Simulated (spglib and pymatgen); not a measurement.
# EuIn2(GeIr)4 in I-42m

Space group I-42m (No. 121); a = 7.0136 Å, b = 7.0136 Å, c = 8.8277 Å, α = 90.00°, β = 90.00°, γ = 90.00°

```tsv
atom	site	symmetry	x	y	z
Eu	2a	-42m	0.0000	0.0000	0.0000
In	4c	222.	0.0000	0.5000	0.0000
Ge	8i	..m	0.1827	0.1827	0.3056
Ir	8i	..m	0.1575	0.1575	0.6020
```

Problem. Decompose the zone-centre vibrations into irreducible representations and say which are IR or Raman active.

Solution. Point group -42m, 11 atoms in the primitive cell, 33 modes. Γ = 4A1 + 3A2 + 2B1 + 6B2 + 9E. Acoustic: B2 + E. IR active: 5B2 + 8E. Raman active: 4A1 + 2B1 + 5B2 + 8E. Silent: 3A2. (Labels as in phonopy's character tables, standard setting.)

Structure: Materials Project mp-1095411, relaxed with DFT. (spglib and pymatgen; tolerance 0.01 Å.)
